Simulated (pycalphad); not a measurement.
Source of the numbers: pycalphad with the COST 507 light-alloy database (1999); pressure 1 atm. No gas phase is included, though pure Zn would boil below 1177 °C. The data set is of 1999 and partly superseded.

**Question.** How does the equilibrium phase assembly of Al-20.81Sn-23.26Zn (wt.%) change on cooling from 1177 °C to 77 °C?

**Answer.** 
| T (°C) | phases above | phases below |
|---|---|---|
| 585.6 | LIQUID | FCC_A1 + LIQUID |
| 264.6 | FCC_A1 + LIQUID | FCC_A1 + HCP_ZN + LIQUID |
| 197.5 | FCC_A1 + HCP_ZN + LIQUID | BCT_A5 + FCC_A1 + HCP_ZN |
Changes were sought between steps of 25 K, so a narrower field can be missed.

FCC_A1 is fcc; HCP_ZN is hcp (Zn); BCT_A5 is bct (Sn).
